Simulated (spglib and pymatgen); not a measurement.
```yaml
crystal:
  lattice:
    - [-2.64447, 2.64447, 5.75718]
    - [2.64447, -2.64447, 5.75718]
    - [2.64447, 2.64447, -5.75718]
  atoms:
    - { symbol: Tc, position: [0.50000, 0.50000, 0.00000] }
    - { symbol: Tc, position: [0.25000, 0.75000, 0.50000] }
    - { symbol: Ag, position: [0.00000, 0.00000, 0.00000] }
    - { symbol: Ag, position: [0.75000, 0.25000, 0.50000] }
    - { symbol: O, position: [0.64895, 0.55128, 0.36827] }
    - { symbol: O, position: [0.30128, 0.43301, 0.40233] }
    - { symbol: O, position: [0.18301, 0.28068, 0.63173] }
    - { symbol: O, position: [0.03068, 0.89895, 0.59767] }
    - { symbol: O, position: [0.10105, 0.69872, 0.13173] }
    - { symbol: O, position: [0.44872, 0.81699, 0.09767] }
    - { symbol: O, position: [0.56699, 0.96932, 0.86827] }
    - { symbol: O, position: [0.71932, 0.35105, 0.90233] }
```

Problem. Compute the reciprocal basis b1, b2, b3 (a_i·b_j = 2π δ_ij).

Solution. rows in 1/Å:
```
0.0000  1.1880  0.5457
1.1880  0.0000  0.5457
1.1880  1.1880  0.0000
```

Zone volume 1.540 Å⁻³.

Problem. Reduce the Γ-centred 12×12×12 Monkhorst–Pack mesh by symmetry and time reversal: how many points are left?

Solution. 242 of 1728.

The structure is the DFT-relaxed one (GGA, GGA+U or r2SCAN) of Materials Project entry mp-7206. Worked out with spglib and pymatgen to 0.01 Å.
